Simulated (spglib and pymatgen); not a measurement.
Space group P4/ncc, origin choice 1 (No. 130); a = b = 8.652 Å, c = 5.765 Å, α = β = γ = 90.00°

```json
[
 {"atom": "Bi", "site": "8f", "symmetry": "..2", "x": "0.1478", "y": "0.1478", "z": "0.2500"},
 {"atom": "Au", "site": "4c", "symmetry": "4..", "x": "0.0000", "y": "0.5000", "z": "0.1008"},
 {"atom": "O", "site": "16g", "symmetry": "1", "x": "0.2147", "y": "0.4197", "z": "0.1147"},
 {"atom": "O", "site": "4b", "symmetry": "-4..", "x": "0.0000", "y": "0.0000", "z": "0.0000"}
]
```

Task: Do the factor-group analysis of the Γ-point phonons.

Result: Point group 4/mmm, 32 atoms in the primitive cell, 96 modes. Γ = 5A1g + 6A2g + 6B1g + 5B2g + 13Eg + 6A1u + 7A2u + 5B1u + 4B2u + 13Eu. Acoustic: A2u + Eu. IR active: 6A2u + 12Eu. Raman active: 5A1g + 6B1g + 5B2g + 13Eg. Silent: 6A2g + 6A1u + 5B1u + 4B2u. (Labels as in phonopy's character tables, standard setting.)

Structure: Materials Project mp-618309, relaxed with DFT. Worked out with spglib and pymatgen to 0.01 Å.
